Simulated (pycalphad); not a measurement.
Source of the numbers: pycalphad with the COST 507 light-alloy database (1999); pressure 1 atm. These are 1990s assessments: newer ones move some temperatures and phases. Phase fractions are per mole of atoms. Diffusion is slow at the low end, where real alloys seldom reach equilibrium.

Problem. Give the equilibrium state of Al-17.6Zn (at.%) at 102 °C.

Solution. fcc, fraction 0.839, with 1.9 Zn at.%; hcp (Zn), fraction 0.161, with 99.88 Zn at.%.

Problem. Give the equilibrium state of Al-17.6Zn (at.%) at 552 °C.

Solution. fcc, fraction 0.803, with 13.4 Zn at.%; liquid, fraction 0.197, with 34.7 Zn at.%.
